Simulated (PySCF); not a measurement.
Gas-phase reaction: 2 CrO3 + 4 F → 2 CrO2F2 + O2

Computed with PySCF (xtb for GFN2) and rigid-rotor harmonic-oscillator thermochemistry at 1 bar. S°(298 K) at PBE0/def2-TZVP differs from the NASA 1993 table for CrO3 (+11 J/mol/K); whether the harmonic model or the table's entry is off was not settled. † marks an energy on the PBE0/def2-TZVP geometry and frequencies; other levels use their own. Open shells (unrestricted): F (multiplicity 2, electronic degeneracy 6), O2 (multiplicity 3); the rest are closed-shell singlets. GFN2 has no spin-polarisation term. Spin-orbit splitting is ignored; it lowers the true energy and changes the entropy of F. B3LYP is the form with VWN-RPA correlation. The harmonic model lacks anharmonicity and excited electronic states, which grow with temperature; levels with a mode under 35 cm⁻¹ are left out. Strong static correlation: CrO3.

```json
[
 {"level": "B3LYP/def2-TZVP†", "ΔE electronic, kJ": "-1449", "ΔH°(298 K), kJ": "-1435", "ΔS°(298 K), J/K": "-386", "ΔG°(1200 K), kJ": "-965"},
 {"level": "GFN2-xTB", "ΔE electronic, kJ": "-1615", "ΔH°(298 K), kJ": "-1604", "ΔS°(298 K), J/K": "-374", "ΔG°(1200 K), kJ": "-1151"},
 {"level": "PBE/def2-SVP", "ΔE electronic, kJ": "-1596", "ΔH°(298 K), kJ": "-1584", "ΔS°(298 K), J/K": "-380", "ΔG°(1200 K), kJ": "-1122"},
 {"level": "PBE0/def2-QZVP†", "ΔE electronic, kJ": "-1467", "ΔH°(298 K), kJ": "-1453", "ΔS°(298 K), J/K": "-386", "ΔG°(1200 K), kJ": "-982"},
 {"level": "ωB97X-V/def2-TZVP†", "ΔE electronic, kJ": "-1475", "ΔH°(298 K), kJ": "-1461", "ΔS°(298 K), J/K": "-386", "ΔG°(1200 K), kJ": "-990"}
]
```
ΔH° is lowest at GFN2-xTB and highest at B3LYP/def2-TZVP†. No reference value is set beside these.
